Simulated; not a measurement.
**Several settings converged on AlNi (Cmm2, 2 atoms in the cell)**

```
CELL_PARAMETERS angstrom
      1.93288    -1.94733     0.00000
      1.93288     1.94733     0.00000
      0.00000     0.00000     3.09013
ATOMIC_POSITIONS crystal
  Al 0.00000 0.00000 0.01618
  Ni 0.50000 0.50000 0.50000
```

Base method: PBEsol, PAW files made with PBE (plane waves).

Base settings: basis.ecutwfc = 30.9 Ry; kpoints.mp_grid.grid = 12 12 11; hamiltonian.xc = pbesol; hamiltonian.pseudopotentials = {kind: paw} (the program's default PAW files); scf.occupations.method = gaussian; scf.occupations.width = 0.0073 Ry.

The count of work is k-points × plane waves × bands × iterations; it is no time. 

**The width of Gaussian smearing**

In this ladder: kpoints.mp_grid.grid = 20 20 18.

Narrow widths need finer meshes than wide ones, so the last steps can hold mesh noise.

| scf.occupations.width | free energy less the last step's (meV/atom) | energy extrapolated to zero width less the last step's (meV/atom) |
|---|---|---|
| 0.0735 Ry | -102.93 | -4.53 |
| 0.0367 Ry | -27.05 | -0.43 |
| 0.022 Ry | -9.44 | 0.34 |
| 0.0147 Ry | -3.94 | 0.15 |
| 0.0073 Ry | -0.75 | 0.02 |
| 0.0037 Ry | 0.00 | 0.00 |

Widest scf.occupations.width that holds the free energy within 2 meV/atom of the last step, with all finer ones: 0.0073 Ry; the step before is off by 3.9 meV/atom.

Widest scf.occupations.width that holds the energy extrapolated to zero width within 1 meV/atom of the last step, with all finer ones: 0.0367 Ry; the step before is off by 4.5 meV/atom.

The extrapolation to zero width removes most of the smearing's effect on the energy.

**The mesh under tetrahedron occupations**

In this ladder: scf.occupations.method = tetrahedron; scf.occupations.width = default.

```tsv
kpoints.mp_grid.grid	free energy less the last step's (meV/atom)	pressure (GPa)	count of work / last
5 5 5	-23.64	1.93	0.0098
6 6 6	-1.18	1.88	0.019
8 8 7	1.02	2.06	0.031
9 9 8	-0.79	2.00	0.046
12 12 10	-1.25	2.05	0.094
14 14 13	0.01	2.07	0.15
18 18 16	-0.13	2.09	0.30
22 22 20	0.03	2.10	0.53
28 28 25	0.00	2.10	1.0
```

Coarsest kpoints.mp_grid.grid that holds the free energy within 5 meV/atom of the last step, with all finer ones: 6 6 6, at 0.019 of the last step's count of work; the step before is off by 24 meV/atom.

Coarsest kpoints.mp_grid.grid that holds the pressure within 0.2 GPa of the last step, with all finer ones: 8 8 7, at 0.031 of the last step's count of work; the step before is off by 0.23 GPa.

On the base run: the starting cell comes from a database of computed structures (which also holds hypothetical and non-ambient phases and stackings), without a prior relaxation at this level. Its lattice was rescaled by up to half a per cent. One atom was moved a little off its site on purpose. Spin polarisation is off. The program's pressure includes its estimate of the finite-basis (Pulay) stress.

Keys are those of the program.
